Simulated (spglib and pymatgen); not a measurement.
Simulated powder pattern, Fe Kα, λ = 1.93735 Å (kinematic, ideal powder, no thermal factors, no anomalous dispersion; the 14 strongest lines at most, above 1 %, up to 2θ = 90°):

| 2θ (°) | I/Imax (%) |
|---|---|
| 21.73 | 1.5 |
| 34.04 | 100 |
| 35.71 | 3.7 |
| 44.28 | 1.3 |
| 45.31 | 4.9 |
| 56.72 | 23 |
| 57.29 | 45 |
| 61.47 | 1.8 |
| 67.83 | 27 |
| 68.85 | 13 |
| 82.24 | 2.3 |
| 84.41 | 7.2 |
| 86.32 | 3.5 |
| 88.49 | 1.1 |

Q: Which structure gives this pattern?
(A) ZnCu2SnSe4, I-42m (No. 121), a = b = 5.7577 Å, c = 11.5208 Å, α = β = γ = 90.00°
(B) FeCu2SnSe4, I-42m (No. 121), a = b = 5.7679 Å, c = 11.3293 Å, α = β = γ = 90.00°
(C) ZnCu2SnSe4, I-4 (No. 82), a = b = 5.7713 Å, c = 11.4797 Å, α = β = γ = 90.00°
(D) Cu2SnHgSe4, I-42m (No. 121), a = b = 5.9296 Å, c = 11.6164 Å, α = β = γ = 90.00°

A: B, FeCu2SnSe4, I-42m (No. 121), a = b = 5.7679 Å, c = 11.3293 Å, α = β = γ = 90.00°

Other candidates: ZnCu2SnSe4, DFT-relaxed, Materials Project mp-16564; Cu2SnHgSe4, DFT-relaxed, Materials Project mp-16566; ZnCu2SnSe4, DFT-relaxed, Materials Project mp-1078918.

Coordinates from mp-22612 of the Materials Project (computed, not measured). By spglib and pymatgen, symprec 0.01 Å.
